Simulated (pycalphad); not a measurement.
An equivalent pycalphad script:

```python
from pycalphad import Database, equilibrium, calculate, variables as v
import numpy as np
db = Database('COST507.tdb')
comps = ['MG', 'FE', 'VA']
phases = ['BCC_A2', 'FCC_A1', 'HCP_A3', 'LIQUID']
eq = equilibrium(db, comps, phases, {v.X('FE'): 0.6187, v.T: np.arange(1650, 349, -50), v.P: 101325, v.N: 1}, output=['HM', 'SM'])
```

Source of the numbers: pycalphad with the COST 507 light-alloy database (1999); pressure 1 atm. No gas phase is included, though pure Mg would boil below 1650 K. These are 1990s assessments: newer ones move some temperatures and phases. Phase fractions are per mole of atoms. Kinetics are ignored, which matters at the lower temperatures.

Results at three of the temperatures:

```
T = 1650.00 K, P = 101325 Pa, N = 1 mol of atoms
G = -97153 J/mol, H = 51670 J/mol, S = 90.20 J/(mol K)  (SER reference)
chemical potentials (J/mol): Mg -102651, Fe -93764
phase             fraction      x(Mg)      x(Fe)
FCC_A1              0.6189     0.0050     0.9950
LIQUID              0.3811     0.9923     0.0077
```

```
T = 1350.00 K, P = 101325 Pa, N = 1 mol of atoms
G = -71172 J/mol, H = 40659 J/mol, S = 82.84 J/(mol K)  (SER reference)
chemical potentials (J/mol): Mg -75621, Fe -68431
phase             fraction      x(Mg)      x(Fe)
FCC_A1              0.6191     0.0019     0.9981
LIQUID              0.3809     0.9979     0.0021
```

```
T = 500.00 K, P = 101325 Pa, N = 1 mol of atoms
G = -16142 J/mol, H = 5394 J/mol, S = 43.07 J/(mol K)  (SER reference)
chemical potentials (J/mol): Mg -17789, Fe -15127
phase             fraction      x(Mg)      x(Fe)
BCC_A2              0.6187   1.51e-08     1.0000
HCP_A3              0.3813     1.0000   9.41e-11
```

Changes of the phase set, refined by bisection:

| T (K) | phases above | phases below |
|---|---|---|
| 1183.4 | fcc + liquid | bcc + liquid |
| 923.0 | bcc + liquid | bcc + hcp |

FCC_A1 is fcc; BCC_A2 is bcc; HCP_A3 is hcp.
